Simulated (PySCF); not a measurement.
Gas-phase reaction: Si₂H₅ → SiH + SiH₄

Energies from PySCF (xtb for GFN2), thermal terms from the rigid-rotor harmonic-oscillator model, ideal gas at 1 bar. † marks an energy on the PBE0/def2-TZVP geometry and frequencies; other levels use their own. CCSD(T) freezes the core. Open shells (unrestricted): Si₂H₅ (multiplicity 2), SiH (multiplicity 2); the rest are closed-shell singlets. GFN2 has no spin-polarisation term. Spin-orbit splitting is ignored; it lowers the true energy and changes the entropy of SiH. Si₂H₅: computed as isolated molecules; such fragments, hydroxides, amides, oligomers or adducts are transient or little studied in the gas. CCSD(T) isn't extrapolated to the basis-set limit.

```csv
level,"ΔH°(298 K), kJ"
BLYP/def2-TZVP†,?
CCSD(T)/def2-SVP†,155
GFN2-xTB,152
HF/def2-TZVP†,141
PBE/def2-TZVP†,?
PBE0/def2-SVP†,?
LDA/def2-TZVP†,223
```

Some entries are withheld; supply them.


- BLYP/def2-TZVP†, ΔH°(298 K), kJ: 154
- PBE/def2-TZVP†, ΔH°(298 K), kJ: 191
- PBE0/def2-SVP†, ΔH°(298 K), kJ: 192
